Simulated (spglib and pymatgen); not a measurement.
This cell was written in a non-standard basis with a shifted origin.

```cif
data_As4K12Se12
_chemical_formula_sum 'As4 K12 Se12'
_space_group_name_H-M_alt 'P 1'
_space_group_IT_number 1
_cell_length_a 13.80788
_cell_length_b 16.91114
_cell_length_c 9.76365
_cell_angle_alpha 125.264
_cell_angle_beta 45.000
_cell_angle_gamma 90.000
loop_
_space_group_symop_operation_xyz
  'x, y, z'
loop_
_atom_site_label
_atom_site_type_symbol
_atom_site_fract_x
_atom_site_fract_y
_atom_site_fract_z
_atom_site_occupancy
As1 As 0.34561 0.68226 0.13075 1
As2 As 0.84561 0.63676 0.08525 1
As3 As 0.80011 0.18226 0.63075 1
As4 As 0.39111 0.13676 0.49425 1
K1 K 0.84561 0.84638 0.08525 1
K2 K 0.21935 0.97264 0.21151 1
K3 K 0.97187 0.34638 0.33273 1
K4 K 0.68747 0.73858 0.74339 1
K5 K 0.84561 0.34265 0.08525 1
K6 K 0.34561 0.23858 0.24339 1
K7 K 0.34561 0.97637 0.71897 1
K8 K 0.34561 0.47264 0.71151 1
K9 K 0.21189 0.47637 0.21897 1
K10 K 0.84561 0.08044 0.08525 1
K11 K 0.50375 0.58044 0.26897 1
K12 K 0.97933 0.84265 0.31781 1
Se1 Se 0.05224 0.94794 0.06813 1
Se2 Se 0.62910 0.87108 0.61225 1
Se3 Se 0.43959 0.66445 0.78464 1
Se4 Se 0.44947 0.15457 0.68802 1
Se5 Se 0.74175 0.16445 0.90562 1
Se6 Se 0.15610 0.56059 0.68078 1
Se7 Se 0.13898 0.37108 0.90453 1
Se8 Se 0.56212 0.44794 0.75609 1
Se9 Se 0.23296 0.06059 0.59404 1
Se10 Se 0.03512 0.75843 0.49960 1
Se11 Se 0.75163 0.65457 0.96272 1
Se12 Se 0.95826 0.25843 0.56658 1
```

Problem. What is the symmetry of this crystal? Give space group, standard cell and sites.

Solution. Cubic, point group 23, Pearson symbol cP28; the primitive cell holds 28 atoms. Sites, in one of the equivalent choices of origin:

Space group P2₁3 (No. 198); a = b = c = 9.764 Å, α = β = γ = 90.00°

| atom | site | symmetry | x | y | z |
|---|---|---|---|---|---|
| K | 4a | .3. | 0.3169 | 0.3169 | 0.3169 |
| K | 4a | .3. | 0.8131 | 0.8131 | 0.8131 |
| K | 4a | .3. | 0.5791 | 0.5791 | 0.5791 |
| As | 4a | .3. | 0.0227 | 0.0227 | 0.0227 |
| Se | 12b | 1 | 0.0049 | 0.7884 | 0.0989 |

The structure is the DFT-relaxed one (GGA, GGA+U or r2SCAN) of Materials Project entry mp-18594. Analysis: spglib and pymatgen, 0.01 Å.
